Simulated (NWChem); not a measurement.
# C2H5ClOSi; SMILES CC(=O)[SiH2]Cl

```xyz
10

C     -1.6020     1.3265     0.0920
C     -0.0937     1.2684     0.1124
O      0.6112     2.2653     0.0992
Si     0.9444    -0.3620     0.1618
Cl    -0.2232    -2.0938     0.1892
H     -1.9866     0.7895    -0.7849
H     -2.0105     0.8147     0.9730
H     -1.9384     2.3668     0.0720
H      1.7990    -0.3928    -1.0469
H      1.7718    -0.3360     1.3893
```
Atoms are numbered in this order, from 1.

All runs: NWChem. Coordinates come from a B3LYP/6-31G* (spherical d) optimisation. Level: M05-2X/def2-SVP with SMD (1 M gas to 1 M solution), gas-phase geometry. Reactions with the solvent are ignored.

```csv
solvent,dielectric constant,solvation free energy (kcal/mol),cavity-dispersion-structure term (kcal/mol),dipole in solution (D)
water,78.4,-2.0,4.0,1.81
anisole,4.22,-4.6,-1.7,1.42
ethyl acetate,5.99,-5.2,-2.0,1.44
cyclohexanone,15.6,-5.0,-1.3,1.48
tetrahydrofuran,7.43,-5.1,-1.7,1.45
```
